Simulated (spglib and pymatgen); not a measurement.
**ErAl7Au3: one structure**

The cell below is in an arbitrary setting: basis, origin, orientation and order of atoms are not standard.

```xyz
22
Lattice="2.0543 2.4253 -7.7422 -3.4827 5.7792 -13.0467 -5.2923 11.3967 -7.6059" Properties=species:S:1:pos:R:3 pbc="T T T"
Al    -5.5401    15.3095   -20.6886
Al    -3.5017    11.0238   -20.2318
Al    -4.3579    10.3784   -17.5754
Al     0.0449     5.7006   -10.0059
Al    -3.5645    10.6423   -12.7588
Al    -1.0744     7.1025   -16.4718
Al    -3.5862     7.3587   -14.0217
Al    -1.5261     6.3565   -12.3018
Al    -3.6284    10.1863    -9.9378
Al    -2.7083    11.2877   -15.4151
Al    -6.1530    11.7602   -15.9525
Al    -5.9919    14.5635   -16.5186
Al    -5.5344    11.8821   -11.2266
Al    -2.9676     7.4806    -9.2958
Au    -3.0239     8.7526   -16.1030
Au    -3.0401     8.3599   -11.7069
Au    -7.1273    15.5728   -18.5883
Au    -4.0424    12.9136   -16.8875
Au    -1.9932     3.6680    -6.6599
Au    -4.0262    13.3063   -21.2836
Er    -2.8189     6.7308    -6.1008
Er     0.8544     2.2451    -6.1689
```

### Question
What is the symmetry of this crystal? Give space group, standard cell and sites.

### Answer
Trigonal, point group -3m, Pearson symbol hR22; the primitive cell holds 22 atoms. Sites, in one of the equivalent choices of origin:

Space group R-3c, hexagonal axes (No. 167); a = 8.0270 Å, b = 8.0270 Å, c = 20.9070 Å, α = 90.00°, β = 90.00°, γ = 120.00°

```csv
atom,site,symmetry,x,y,z
Er,6b,-3.,0.0000,0.0000,0.0000
Al,36f,1,0.1952,0.2053,0.1370
Al,6a,32,0.0000,0.0000,0.2500
Au,18e,.2,0.3251,0.3251,0.2500
```

Coordinates from mp-16624 of the Materials Project (computed, not measured). By spglib and pymatgen, symprec 0.01 Å.
